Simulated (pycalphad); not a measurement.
**Effect of Li content in Al-Li-Cu**

CALPHAD calculation (pycalphad, COST 507 light-alloy database (1999)), 1 atm. The database dates from 1999; later assessments differ in places, in temperatures and in the compounds included. Amounts are mole fractions of atoms.

| alloy | liquidus (K) | first solid | solidus (K) | phases at 520 K |
|---|---|---|---|---|
| Al-0.08794Li-13.64Cu (wt.%) | 896 | fcc | 818 | fcc 0.81, ALCU_THETA 0.15, ALCULI_TB 0.03 |
| Al-0.1787Li-13.68Cu (wt.%) | 896 | fcc | 816 | fcc 0.81, ALCU_THETA 0.11, ALCULI_TB 0.08 |
| Al-0.3569Li-13.75Cu (wt.%) | 896 | fcc | 811 | fcc 0.81, ALCULI_TB 0.17, ALCU_THETA 0.02 |
| Al-0.5393Li-13.82Cu (wt.%) | 896 | fcc | 808 | fcc 0.80, ALCULI_TB 0.19, ALCULI_T1 0.01 |
| Al-1.093Li-14.04Cu (wt.%) | 894 | fcc | 807 | fcc 0.78, ALCULI_T1 0.13, ALCULI_TB 0.10 |

Database names, with the compositions (at.%) that they take in these runs: ALCU_THETA: Al 67 Cu 32; ALCULI_TB: Al 60 Cu 32 Li 8; ALCULI_T1: Al 50 Li 25 Cu 25.
